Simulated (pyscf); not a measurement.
PySCF, gas phase, ωB97X-D3(BJ)/def2-SVP geometries.

Question: Estimate the classical barrier height and the reaction energy of H₃Si–SiH₂–SiH(SiH₃)–Cl + hydrogen (H₂) → H₃Si–SiH₂–SiH₂–SiH₃ + hydrogen chloride (HCl) at ωB97M-D3(BJ)/def2-TZVP. The step runs on the singlet surface, breaks Cl–Si, H–H and forms H–Si, Cl–H; take the separated reactants as zero.

Answer: ΔE‡ = 46.2 kcal/mol, ΔE = +16.3 kcal/mol. Zero-point energy shifts the barrier by +3.5 kcal/mol. It is a four-centre exchange, with an imaginary mode of 578i cm⁻¹. At the saddle there is also a short H–Si contact that neither side keeps. One saddle was located; it need not be the lowest between these sides.
